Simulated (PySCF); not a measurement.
The same groups moved round the core (butadiene amino+boryl). Isolated molecules, 0 K electronic values unless said otherwise. One relaxed conformer stands for each flexible species; it need not be the lowest. Strings in code marks are SMILES.

The brightest of the four lowest singlets (TDA) from two functionals at the same geometries (PBE0-D4/def2-TZVP), both in PySCF: PBE-D3(BJ)/def2-TZVP and B3LYP-D3(BJ)/def2-TZVP. B3LYP has the VWN-RPA correlation part, as in Gaussian. Excitations are Tamm–Dancoff values on a coarser integration grid. The basis has no diffuse functions, so Rydberg states are missing or too high.

```csv
species,B3LYP-D3(BJ)/def2-TZVP (eV)
`BC(=C)/C=C\N`,5.14
`B/C(N)=C\C=C`,3.41
`B/C=C(/N)C=C`,4.64
`B/C=C(\N)C=C`,4.23
```

What does PBE-D3(BJ)/def2-TZVP give for each?


- `BC(=C)/C=C\N`: 4.78
- `B/C(N)=C\C=C`: 3.12
- `B/C=C(/N)C=C`: 4.36
- `B/C=C(\N)C=C`: 5.15
Over these rows, drawn at random from the members with no instability flagged (it was tested for open shells, ions and some series alone), PBE minus B3LYP-D3(BJ): mean 0.00 eV, from -0.35 eV to +0.93 eV.
